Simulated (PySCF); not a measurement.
Gas-phase reaction: 2 (CH3)3SiOH + Si(OH)4 = 3 H3SiOCH3 + 3 HCHO (formaldehyde)

Energies from PySCF, thermal terms from the rigid-rotor harmonic-oscillator model, ideal gas at 1 bar. † marks an energy on the PBE0/def2-TZVP geometry and frequencies; other levels use their own. CCSD(T) freezes the core. All species are closed-shell singlets. CCSD(T) isn't extrapolated to the basis-set limit. The harmonic model lacks anharmonicity and excited electronic states, which grow with temperature; levels with a mode under 35 cm⁻¹ are left out. Internal rotation in (CH3)3SiOH, Si(OH)4, H3SiOCH3 is treated as a harmonic vibration of one conformer, which makes the entropy rough.

ΔH° and ΔS° at 298 K: CCSD(T)/def2-SVP† 1009 kJ, 480 J/K; M06-2X/def2-TZVP† 1228 kJ, 480 J/K; PBE/def2-TZVP† 1136 kJ, 480 J/K; PBE0/def2-TZVP 1200 kJ, 480 J/K; r2SCAN/def2-TZVP† 1226 kJ, 480 J/K.

Q: With the heat capacities included, give log10 K (1 bar) at 500, 800, 1200, 1400, 2500 K from CCSD(T)/def2-SVP†, M06-2X/def2-TZVP†, PBE/def2-TZVP†, PBE0/def2-TZVP, r2SCAN/def2-TZVP†.

A: 
```tsv
T (K)	CCSD(T)/def2-SVP†	M06-2X/def2-TZVP†	PBE/def2-TZVP†	PBE0/def2-TZVP	r2SCAN/def2-TZVP†
500	-80.7	-103.6	-94.1	-100.7	-103.5
800	-42.1	-56.4	-50.5	-54.6	-56.3
1200	-21.1	-30.6	-26.6	-29.4	-30.5
1400	-15.1	-23.3	-19.9	-22.3	-23.3
2500	0.2	-4.4	-2.4	-3.8	-4.3
```
